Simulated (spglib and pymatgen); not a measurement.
**PrNdSb: one structure**

PrNdSb: tetragonal, a = 4.5961 Å, b = 4.5961 Å, c = 17.9047 Å, α = 90.00°, β = 90.00°, γ = 90.00°.

Question: Compute d for (312) and (232) and their interplanar angle.

Answer: d(312) = 1.435 Å, d(232) = 1.262 Å, angle between normals 37.4°; both lie in the zone [-4 -2 7].

Question: Give the spacings of the planes (1 -2 2) and (023) and the angle between them.

Answer: d(1 -2 2) = 2.003 Å, d(023) = 2.145 Å, angle between normals 137.1°; both lie in the zone [-10 -3 2].

Question: Give the spacings of the planes (1 1 -2) and (3 1 -1) and the angle between them.

Answer: d(1 1 -2) = 3.055 Å, d(3 1 -1) = 1.449 Å, angle between normals 30.0°; both lie in the zone [1 -5 -2].

Structure: Materials Project mp-1219742, relaxed with DFT. By spglib and pymatgen, symprec 0.01 Å.
